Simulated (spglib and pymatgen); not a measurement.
Space group F-43m (No. 216); a = b = c = 8.4643 Å, α = β = γ = 90.00°

| atom | site | symmetry | x | y | z |
|---|---|---|---|---|---|
| K | 4d | -43m | 0.7500 | 0.7500 | 0.7500 |
| Sr | 4c | -43m | 0.2500 | 0.2500 | 0.2500 |
| Ce | 4a | -43m | 0.0000 | 0.0000 | 0.0000 |
| Sb | 4b | -43m | 0.5000 | 0.5000 | 0.5000 |
| O | 24f | 2.mm | 0.0000 | 0.0000 | 0.2626 |

**Question.** Generate every atomic position in the conventional cell.

**Answer.** 40 atoms, in fractional coordinates:

```
atom       x       y       z
----  ------  ------  ------
K     0.2500  0.2500  0.7500
K     0.2500  0.7500  0.2500
K     0.7500  0.2500  0.2500
K     0.7500  0.7500  0.7500
Sr    0.2500  0.2500  0.2500
Sr    0.2500  0.7500  0.7500
Sr    0.7500  0.2500  0.7500
Sr    0.7500  0.7500  0.2500
Ce    0.0000  0.0000  0.0000
Ce    0.0000  0.5000  0.5000
Ce    0.5000  0.0000  0.5000
Ce    0.5000  0.5000  0.0000
Sb    0.0000  0.0000  0.5000
Sb    0.0000  0.5000  0.0000
Sb    0.5000  0.0000  0.0000
Sb    0.5000  0.5000  0.5000
O     0.0000  0.0000  0.2626
O     0.0000  0.0000  0.7374
O     0.0000  0.2374  0.5000
O     0.0000  0.2626  0.0000
O     0.0000  0.5000  0.2374
O     0.0000  0.5000  0.7626
O     0.0000  0.7374  0.0000
O     0.0000  0.7626  0.5000
O     0.2374  0.0000  0.5000
O     0.2374  0.5000  0.0000
O     0.2626  0.0000  0.0000
O     0.2626  0.5000  0.5000
O     0.5000  0.0000  0.2374
O     0.5000  0.0000  0.7626
O     0.5000  0.2374  0.0000
O     0.5000  0.2626  0.5000
O     0.5000  0.5000  0.2626
O     0.5000  0.5000  0.7374
O     0.5000  0.7374  0.5000
O     0.5000  0.7626  0.0000
O     0.7374  0.0000  0.0000
O     0.7374  0.5000  0.5000
O     0.7626  0.0000  0.5000
O     0.7626  0.5000  0.0000
```

Coordinates from mp-1522476 of the Materials Project (computed, not measured). Worked out with spglib and pymatgen to 0.01 Å.
